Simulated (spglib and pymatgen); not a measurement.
```cif
data_As4Be4Cs4O16
_chemical_formula_sum 'Cs4 Be4 As4 O16'
_space_group_name_H-M_alt 'Pna21'
_space_group_IT_number 33
_space_group_name_Hall 'P 2c -2n'
_cell_length_a 9.43691
_cell_length_b 8.84962
_cell_length_c 5.17261
_cell_angle_alpha 90.000
_cell_angle_beta 90.000
_cell_angle_gamma 90.000
loop_
_atom_site_label
_atom_site_type_symbol
_atom_site_symmetry_multiplicity
_atom_site_Wyckoff_symbol
_atom_site_fract_x
_atom_site_fract_y
_atom_site_fract_z
_atom_site_occupancy
Cs1 Cs 4 a 0.00589 0.18182 0.49771 1
Be1 Be 4 a 0.17010 0.40486 0.99914 1
As1 As 4 a 0.32571 0.08592 0.00031 1
O1 O 4 a 0.00019 0.37620 0.01541 1
O2 O 4 a 0.22368 0.53867 0.19604 1
O3 O 4 a 0.24098 0.24470 0.09195 1
O4 O 4 a 0.22228 0.44520 0.70544 1
```

Problem. With the formal charges Cs +1, Be +2, As +5, O -2, give the electrostatic site potentials and the Ewald energy per formula unit.

Solution. Ewald energy -281.31 eV per CsBeAsO4 (-27142 kJ/mol). Potentials: Cs (4a) -9.16 V, Be (4a) -32.69 V, As (4a) -53.53 V, O (4a at 0.000, 0.376, 0.015) 28.51 V, O (4a at 0.224, 0.539, 0.196) 27.43 V, O (4a at 0.241, 0.245, 0.092) 26.88 V, O (4a at 0.222, 0.445, 0.705) 27.40 V (zero of potential: the cell average). This is the point-charge term alone, without repulsion, polarisation or covalency.

Structure: Materials Project mp-9113, relaxed with DFT. By spglib and pymatgen, symprec 0.01 Å.
